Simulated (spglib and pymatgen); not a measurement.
**InGa(AgS$_{2}$)$_{2}$ in I-4**

Space group I-4 (No. 82); a = b = 5.8517 Å, c = 11.0320 Å, α = β = γ = 90.00°

| atom | site | symmetry | x | y | z |
|---|---|---|---|---|---|
| In | 2b | -4.. | 0.0000 | 0.0000 | 0.5000 |
| Ga | 2c | -4.. | 0.0000 | 0.5000 | 0.2500 |
| Ag | 2d | -4.. | 0.5000 | 0.0000 | 0.2500 |
| Ag | 2a | -4.. | 0.0000 | 0.0000 | 0.0000 |
| S | 8g | 1 | 0.2273 | 0.2648 | 0.3683 |

Task: List all atoms of the conventional cell.

Result: 16 atoms, in fractional coordinates:

| atom | x | y | z |
|---|---|---|---|
| In | 0.0000 | 0.0000 | 0.5000 |
| In | 0.5000 | 0.5000 | 0.0000 |
| Ga | 0.0000 | 0.5000 | 0.2500 |
| Ga | 0.5000 | 0.0000 | 0.7500 |
| Ag | 0.0000 | 0.5000 | 0.7500 |
| Ag | 0.5000 | 0.0000 | 0.2500 |
| Ag | 0.0000 | 0.0000 | 0.0000 |
| Ag | 0.5000 | 0.5000 | 0.5000 |
| S | 0.2273 | 0.2648 | 0.3683 |
| S | 0.2352 | 0.7273 | 0.1317 |
| S | 0.2648 | 0.7727 | 0.6317 |
| S | 0.2727 | 0.2352 | 0.8683 |
| S | 0.7273 | 0.7648 | 0.8683 |
| S | 0.7352 | 0.2273 | 0.6317 |
| S | 0.7648 | 0.2727 | 0.1317 |
| S | 0.7727 | 0.7352 | 0.3683 |

Structure: Materials Project mp-1223852, relaxed with DFT. (spglib and pymatgen; tolerance 0.01 Å.)
